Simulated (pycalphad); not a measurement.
An equivalent pycalphad script:

```python
from pycalphad import Database, equilibrium, calculate, variables as v
import numpy as np
db = Database('COST507.tdb')
comps = ['NI', 'CU', 'VA']
phases = ['FCC_A1', 'LIQUID']
eq = equilibrium(db, comps, phases, {v.X('CU'): 0.0023, v.T: np.arange(1900, 499, -50), v.P: 101325, v.N: 1}, output=['HM', 'SM'])
```

All values are pycalphad results on the COST 507 light-alloy database (1999) (1 atm), not direct measurements. The database dates from 1999; later assessments differ in places, in temperatures and in the compounds included. Amounts are mole fractions of atoms. Kinetics are ignored, which matters at the lower temperatures.

Results at three of the temperatures:

```
T = 850.00 K, P = 101325 Pa, N = 1 mol of atoms
G = -35307 J/mol, H = 16974 J/mol, S = 61.51 J/(mol K)  (SER reference)
chemical potentials (J/mol): Ni -35232, Cu -67559
phase             fraction      x(Ni)      x(Cu)
FCC_A1              1.0000     0.9977     0.0023
```

```
T = 800.00 K, P = 101325 Pa, N = 1 mol of atoms
G = -32278 J/mol, H = 15430 J/mol, S = 59.63 J/(mol K)  (SER reference)
chemical potentials (J/mol): Ni -32209, Cu -62118
phase             fraction      x(Ni)      x(Cu)
FCC_A1              1.0000     0.9977     0.0023
```

```
T = 550.00 K, P = 101325 Pa, N = 1 mol of atoms
G = -18760 J/mol, H = 7275 J/mol, S = 47.34 J/(mol K)  (SER reference)
chemical potentials (J/mol): Ni -18722, Cu -35298
phase             fraction      x(Ni)      x(Cu)
FCC_A1              1.0000     0.9977     0.0023
```

Changes of the phase set, refined by bisection:

```
T (K)   phases above  phases below
------  ------------  ------------
1727.6        liquid  fcc + liquid
1727.4  fcc + liquid           fcc
```

FCC_A1 is fcc.
